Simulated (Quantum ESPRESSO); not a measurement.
Field gradients of Sr2NbGaO6 from a PBE PAW density (pw.x of a modified build of Quantum ESPRESSO, JTH datasets) with the all-electron reconstruction of Petrilli and co-workers, 22.5 Ha, k-mesh 5×5×5 through Γ:

```
GaNbSr2O6
1.0
    0.00000     4.00021     4.00021
    4.00021     0.00000     4.00021
    4.00021     4.00021     0.00000
Sr Nb Ga O
2 1 1 6
Direct
  0.25000   0.25000   0.25000
  0.75000   0.75000   0.75000
  0.00000   0.00000   0.00000
  0.50000   0.50000   0.50000
  0.74422   0.25578   0.25578
  0.25578   0.74422   0.74422
  0.25578   0.74422   0.25578
  0.74422   0.25578   0.74422
  0.25578   0.25578   0.74422
  0.74422   0.74422   0.25578
```
The cell was made here from a computed Materials Project entry: O5 and its equivalents moved by 0.04 Å along (1.00, 0.00, 0.00), space group kept. The parent is Sr2NbGaO6 in Fm-3m; whether this form has been observed was not checked. Stability against distortions was not tested. The run has no spin polarisation.

Vzz is the sum of three terms, each taken along its main axis: the smooth valence density, the ions (nucleus and frozen core) with the augmentation charges of all other spheres, and the all-electron minus smooth density in the atom's own sphere. The split hangs on the datasets.  Cores are frozen. Against all-electron runs on small test molecules, this scheme's |Vzz| missed by −2 to +6 % on O.

```json
[
 {"site": "O (atoms 5, 6, 7, 8, 9, 10)", "smooth valence density": "-0.355", "ions and other spheres": "0.451", "own sphere": "?", "Vzz (a.u.)": "?"}
]
```

Q: Some entries are withheld; supply them.

A: 
- O (atoms 5, 6, 7, 8, 9, 10), own sphere: 0.267
- O (atoms 5, 6, 7, 8, 9, 10), Vzz (a.u.): 0.363
